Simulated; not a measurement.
Input (B3LYP-D3(BJ)/def2-TZVP):

Input for the program:
```yaml
crystal:
  periodic: [false, false, false]
  atoms:
    - {symbol: C, position_ang: [-0.60407269, -1.33161144, -1.82106094]}
    - {symbol: Ge, position_ang: [-0.04687674, -0.28477005, -0.32527966]}
    - {symbol: C, position_ang: [-0.07572025, 1.68730966, -0.76437634]}
    - {symbol: C, position_ang: [-1.40506828, -0.36296361, 1.16872775]}
    - {symbol: C, position_ang: [1.68462018, -0.30660776, 0.84516640]}
    - {symbol: H, position_ang: [-0.60041515, -2.39869813, -1.53442491]}
    - {symbol: H, position_ang: [0.15240725, -1.24334013, -2.62156986]}
    - {symbol: H, position_ang: [0.08565290, 2.30072799, 0.12016854]}
    - {symbol: H, position_ang: [-1.03297831, 1.97047138, -1.19595911]}
    - {symbol: H, position_ang: [0.69403164, 1.94970058, -1.48839190]}
    - {symbol: H, position_ang: [-2.41160320, -0.21885982, 0.78286894]}
    - {symbol: H, position_ang: [-1.38912219, -1.32596985, 1.67687836]}
    - {symbol: H, position_ang: [-1.22234409, 0.40447453, 1.91867824]}
    - {symbol: H, position_ang: [1.81677123, -1.27468362, 1.32846926]}
    - {symbol: H, position_ang: [2.57134843, -0.12436025, 0.23792410]}
    - {symbol: H, position_ang: [1.65501269, 0.45090663, 1.62410214]}
basis:
  gaussian:
    orbitals: def2-TZVP
hamiltonian:
  xc: b3lyp
  dispersion: d3bj
total_charge: -1
relax: {f_tol: 0.002, max_steps: 150}
```

Output:

```
Functional definition: B3LYP
integrals: 0.20 GiB planned
1593 factors; their error is unknown
0.32 GiB of the device are held for the grids
1.48 GiB of device memory are held for the factors and their scratch space
mean field: 1.37 GiB planned
mean field evaluation 1: about -60830.9527 eV, gradient 8.9e1 eV
mean field evaluation 2: about -60805.4338 eV, gradient 1.2e2 eV
mean field evaluation 4: about -60848.1934 eV, gradient 9.9e0 eV
mean field evaluation 8: about -60848.4112 eV, gradient 3.2e-1 eV
mean field evaluation 16: about -60848.6022 eV, gradient 1.9e-4 eV
mean field -60848.60216775 eV, -2236.1448850010 hartree, gradient 2.5e-5 eV, S^2 0.000000; 0 other end points of the search recorded, 0 dependent functions left out
the calculation of the forces begins
reference -60848.60249809 eV, -2236.1448971408 hartree; 34, 34 occupied and 204, 204 virtual orbitals, 1593 factors
relax step   1: F+E_penalty+E_count = -60849.19141243 eV  Δ(F+E_penalty+E_count) = +0.000e0 eV  max|allowed force component| = 5.523e-1 eV/Å  Δτ_max = 0.0000 Å  (29 SCF iters, accepted)
these checks for a lower state are left out or cut short: starts, cluster_reference, orbital_swaps, neighbouring_geometries, increment
integrals: 0.20 GiB planned
1593 factors; their error is unknown
0.32 GiB of the device are held for the grids
1.48 GiB of device memory are held for the factors and their scratch space
mean field: 1.37 GiB planned
mean field -60848.66141791 eV, -2236.1470624041 hartree, gradient 2.2e-5 eV, S^2 0.000000; 0 other end points of the search recorded, 0 dependent functions left out
the calculation of the forces begins
reference -60848.66174885 eV, -2236.1470745661 hartree; 34, 34 occupied and 204, 204 virtual orbitals, 1593 factors
relax step   2: F+E_penalty+E_count = -60849.25045005 eV  Δ(F+E_penalty+E_count) = -5.904e-2 eV  max|allowed force component| = 3.356e-1 eV/Å  Δτ_max = 0.0952 Å  (31 SCF iters, accepted)
these checks for a lower state are left out or cut short: starts, cluster_reference, orbital_swaps, neighbouring_geometries, increment
integrals: 0.20 GiB planned
1593 factors; their error is unknown
0.32 GiB of the device are held for the grids
1.48 GiB of device memory are held for the factors and their scratch space
mean field: 1.37 GiB planned
mean field evaluation 32: about -60848.6756 eV, gradient 1.5e-5 eV
mean field -60848.67562838 eV, -2236.1475846293 hartree, gradient 1.5e-5 eV, S^2 0.000000; 0 other end points of the search recorded, 0 dependent functions left out
the calculation of the forces begins
reference -60848.67595981 eV, -2236.1475968091 hartree; 34, 34 occupied and 204, 204 virtual orbitals, 1593 factors
relax step   3: F+E_penalty+E_count = -60849.26832008 eV  Δ(F+E_penalty+E_count) = -1.787e-2 eV  max|allowed force component| = 1.415e-1 eV/Å  Δτ_max = 0.0405 Å  (31 SCF iters, accepted)
these checks for a lower state are left out or cut short: starts, cluster_reference, orbital_swaps, neighbouring_geometries, increment
integrals: 0.20 GiB planned
1593 factors; their error is unknown
0.32 GiB of the device are held for the grids
1.48 GiB of device memory are held for the factors and their scratch space
mean field: 1.37 GiB planned
mean field -60848.67805225 eV, -2236.1476737048 hartree, gradient 1.5e-5 eV, S^2 0.000000; 0 other end points of the search recorded, 0 dependent functions left out
the calculation of the forces begins
reference -60848.67838496 eV, -2236.1476859317 hartree; 34, 34 occupied and 204, 204 virtual orbitals, 1593 factors
relax step   4: F+E_penalty+E_count = -60849.27089527 eV  Δ(F+E_penalty+E_count) = -2.575e-3 eV  max|allowed force component| = 8.138e-2 eV/Å  Δτ_max = 0.0241 Å  (30 SCF iters, accepted)
these checks for a lower state are left out or cut short: starts, cluster_reference, orbital_swaps, neighbouring_geometries, increment
integrals: 0.20 GiB planned
1593 factors; their error is unknown
0.32 GiB of the device are held for the grids
1.48 GiB of device memory are held for the factors and their scratch space
mean field: 1.37 GiB planned
mean field -60848.67933734 eV, -2236.1477209312 hartree, gradient 1.6e-5 eV, S^2 0.000000; 0 other end points of the search recorded, 0 dependent functions left out
the calculation of the forces begins
reference -60848.67967167 eV, -2236.1477332173 hartree; 34, 34 occupied and 204, 204 virtual orbitals, 1593 factors
relax step   5: F+E_penalty+E_count = -60849.27175998 eV  Δ(F+E_penalty+E_count) = -8.647e-4 eV  max|allowed force component| = 2.609e-2 eV/Å  Δτ_max = 0.0203 Å  (30 SCF iters, accepted)
these checks for a lower state are left out or cut short: starts, cluster_reference, orbital_swaps, neighbouring_geometries, increment
integrals: 0.20 GiB planned
1593 factors; their error is unknown
0.32 GiB of the device are held for the grids
1.48 GiB of device memory are held for the factors and their scratch space
mean field: 1.37 GiB planned
mean field -60848.67975685 eV, -2236.1477363476 hartree, gradient 1.6e-5 eV, S^2 0.000000; 0 other end points of the search recorded, 0 dependent functions left out
the calculation of the forces begins
reference -60848.68009209 eV, -2236.1477486674 hartree; 34, 34 occupied and 204, 204 virtual orbitals, 1593 factors
relax step   6: F+E_penalty+E_count = -60849.27201462 eV  Δ(F+E_penalty+E_count) = -2.546e-4 eV  max|allowed force component| = 8.380e-3 eV/Å  Δτ_max = 0.0181 Å  (31 SCF iters, accepted)
these checks for a lower state are left out or cut short: starts, cluster_reference, orbital_swaps, neighbouring_geometries, increment
integrals: 0.20 GiB planned
1593 factors; their error is unknown
0.32 GiB of the device are held for the grids
1.48 GiB of device memory are held for the factors and their scratch space
mean field: 1.37 GiB planned
mean field -60848.67983822 eV, -2236.1477393381 hartree, gradient 1.6e-5 eV, S^2 0.000000; 0 other end points of the search recorded, 0 dependent functions left out
the calculation of the forces begins
reference -60848.68017399 eV, -2236.1477516772 hartree; 34, 34 occupied and 204, 204 virtual orbitals, 1593 factors
relax step   7: F+E_penalty+E_count = -60849.27210759 eV  Δ(F+E_penalty+E_count) = -9.297e-5 eV  max|allowed force component| = 7.666e-3 eV/Å  Δτ_max = 0.0167 Å  (30 SCF iters, accepted)
these checks for a lower state are left out or cut short: starts, cluster_reference, orbital_swaps, neighbouring_geometries, increment
integrals: 0.20 GiB planned
1593 factors; their error is unknown
0.32 GiB of the device are held for the grids
1.48 GiB of device memory are held for the factors and their scratch space
mean field: 1.37 GiB planned
mean field evaluation 64: about -60848.6796 eV, gradient 4.0e-1 eV
mean field -60848.67984337 eV, -2236.1477395274 hartree, gradient 1.6e-5 eV, S^2 0.000000; 0 other end points of the search recorded, 0 dependent functions left out
the calculation of the forces begins
reference -60848.68017926 eV, -2236.1477518710 hartree; 34, 34 occupied and 204, 204 virtual orbitals, 1593 factors
relax step   8: F+E_penalty+E_count = -60849.27213387 eV  Δ(F+E_penalty+E_count) = -2.628e-5 eV  max|allowed force component| = 4.902e-3 eV/Å  Δτ_max = 0.0103 Å  (31 SCF iters, accepted)
these checks for a lower state are left out or cut short: starts, cluster_reference, orbital_swaps, neighbouring_geometries, increment
integrals: 0.20 GiB planned
1593 factors; their error is unknown
0.32 GiB of the device are held for the grids
1.48 GiB of device memory are held for the factors and their scratch space
mean field: 1.37 GiB planned
mean field -60848.67980280 eV, -2236.1477380365 hartree, gradient 1.6e-5 eV, S^2 0.000000; 0 other end points of the search recorded, 0 dependent functions left out
the calculation of the forces begins
reference -60848.68013861 eV, -2236.1477503773 hartree; 34, 34 occupied and 204, 204 virtual orbitals, 1593 factors
relax step   9: F+E_penalty+E_count = -60849.27214290 eV  Δ(F+E_penalty+E_count) = -9.031e-6 eV  max|allowed force component| = 2.408e-3 eV/Å  Δτ_max = 0.0069 Å  (31 SCF iters, accepted)
these checks for a lower state are left out or cut short: starts, cluster_reference, orbital_swaps, neighbouring_geometries, increment
integrals: 0.20 GiB planned
1593 factors; their error is unknown
0.32 GiB of the device are held for the grids
1.48 GiB of device memory are held for the factors and their scratch space
mean field: 1.37 GiB planned
mean field -60848.67982301 eV, -2236.1477387791 hartree, gradient 1.6e-5 eV, S^2 0.000000; 0 other end points of the search recorded, 0 dependent functions left out
the calculation of the forces begins
reference -60848.68015882 eV, -2236.1477511200 hartree; 34, 34 occupied and 204, 204 virtual orbitals, 1593 factors
relax step  10: F+E_penalty+E_count = -60849.27214496 eV  Δ(F+E_penalty+E_count) = -2.058e-6 eV  max|allowed force component| = 2.069e-3 eV/Å  Δτ_max = 0.0021 Å  (32 SCF iters, accepted)
these checks for a lower state are left out or cut short: starts, cluster_reference, orbital_swaps, neighbouring_geometries, increment
integrals: 0.20 GiB planned
1593 factors; their error is unknown
0.32 GiB of the device are held for the grids
1.48 GiB of device memory are held for the factors and their scratch space
mean field: 1.37 GiB planned
mean field -60848.67984545 eV, -2236.1477396037 hartree, gradient 1.6e-5 eV, S^2 0.000000; 0 other end points of the search recorded, 0 dependent functions left out
the calculation of the forces begins
reference -60848.68018126 eV, -2236.1477519445 hartree; 34, 34 occupied and 204, 204 virtual orbitals, 1593 factors
relax step  11: F+E_penalty+E_count = -60849.27214608 eV  Δ(F+E_penalty+E_count) = -1.123e-6 eV  max|allowed force component| = 6.897e-4 eV/Å  Δτ_max = 0.0008 Å  (31 SCF iters, accepted)
integrals: 0.20 GiB planned
1593 factors; their error is unknown
0.32 GiB of the device are held for the grids
1.48 GiB of device memory are held for the factors and their scratch space
mean field: 1.37 GiB planned
mean field evaluation 96: about -60848.6798 eV, gradient 1.6e-5 eV
mean field -60848.67984545 eV, -2236.1477396037 hartree, gradient 1.6e-5 eV, S^2 0.000000; 1 other end points of the search recorded, 0 dependent functions left out
the calculation of the forces begins
reference -60848.68018126 eV, -2236.1477519445 hartree; 34, 34 occupied and 204, 204 virtual orbitals, 1593 factors
Total energy: -60849.27248189 eV, -2236.1695185913 hartree
Atom 0 at    -0.484284    -1.331263    -1.728685 Å, force     0.000196    -0.000075     0.000066 eV/Å
Atom 1 at    -0.076421    -0.213245    -0.267982 Å, force    -0.000523     0.000653    -0.000013 eV/Å
Atom 2 at    -0.085331     1.724102    -0.785970 Å, force     0.000114    -0.000369    -0.000265 eV/Å
Atom 3 at    -1.439583    -0.369284     1.194616 Å, force     0.000690    -0.000260    -0.000193 eV/Å
Atom 4 at     1.659641    -0.318899     0.807327 Å, force    -0.000168     0.000209     0.000340 eV/Å
Atom 5 at    -0.536081    -2.388427    -1.441396 Å, force    -0.000020     0.000173    -0.000070 eV/Å
Atom 6 at     0.226061    -1.210789    -2.555556 Å, force    -0.000144    -0.000029     0.000217 eV/Å
Atom 7 at     0.101170     2.371025     0.076170 Å, force    -0.000031    -0.000128     0.000074 eV/Å
Atom 8 at    -1.050315     1.984746    -1.224812 Å, force    -0.000080    -0.000088     0.000005 eV/Å
Atom 9 at     0.689460     1.916149    -1.533162 Å, force     0.000052     0.000195     0.000088 eV/Å
Atom 10 at    -2.433671    -0.155189     0.797557 Å, force     0.000088     0.000082    -0.000250 eV/Å
Atom 11 at    -1.446360    -1.387052     1.594085 Å, force    -0.000180    -0.000140     0.000143 eV/Å
Atom 12 at    -1.227219     0.320691     2.016447 Å, force     0.000082     0.000130     0.000084 eV/Å
Atom 13 at     1.761951    -1.316846     1.243080 Å, force     0.000109    -0.000190     0.000075 eV/Å
Atom 14 at     2.513576    -0.154396     0.144007 Å, force    -0.000122    -0.000052    -0.000155 eV/Å
Atom 15 at     1.699048     0.420402     1.616195 Å, force    -0.000062    -0.000110    -0.000146 eV/Å
Dipole moment:     0.291939     0.496627     0.724688 e Å
```

It need not be the lowest isomer of its formula. Whether it binds its extra electron was not tested at this geometry.
